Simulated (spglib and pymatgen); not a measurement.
Simulated powder pattern, Fe Kα, λ = 1.93735 Å (kinematic, ideal powder, no thermal factors, no anomalous dispersion; the 14 strongest lines at most, above 1 %, up to 2θ = 90°):

| 2θ (°) | I/Imax (%) |
|---|---|
| 29.72 | 27 |
| 36.35 | 13 |
| 39.54 | 100 |
| 40.42 | 73 |
| 54.78 | 22 |
| 55.48 | 28 |
| 55.79 | 7.7 |
| 58.49 | 35 |
| 71.12 | 8.8 |
| 72.91 | 37 |
| 73.45 | 9.7 |
| 84.30 | 12 |
| 85.13 | 8.2 |
| 87.41 | 11 |

Question: Pick the candidate that matches the pattern.
A) LaCoO3, Pnma (No. 62), a = 5.4674 Å, b = 7.8097 Å, c = 5.5501 Å, α = β = γ = 90.00°
B) La2NiO4, P4₂/ncm, origin choice 1 (No. 138), a = b = 5.6079 Å, c = 12.4232 Å, α = β = γ = 90.00°
C) La2NiO4, I4/mmm (No. 139), a = b = 3.9241 Å, c = 12.5204 Å, α = β = γ = 90.00°
D) LaCrO3, Pnma (No. 62), a = 5.5057 Å, b = 7.7860 Å, c = 5.5198 Å, α = β = γ = 90.00°

Answer: B, La2NiO4, P4₂/ncm, origin choice 1 (No. 138), a = b = 5.6079 Å, c = 12.4232 Å, α = β = γ = 90.00°

Other candidates: La2NiO4, DFT-relaxed, Materials Project mp-21326; LaCrO3, DFT-relaxed, Materials Project mp-19281; LaCoO3, DFT-relaxed, Materials Project mp-1185232.

Structure: Materials Project mp-21874, relaxed with DFT. By spglib and pymatgen, symprec 0.01 Å.
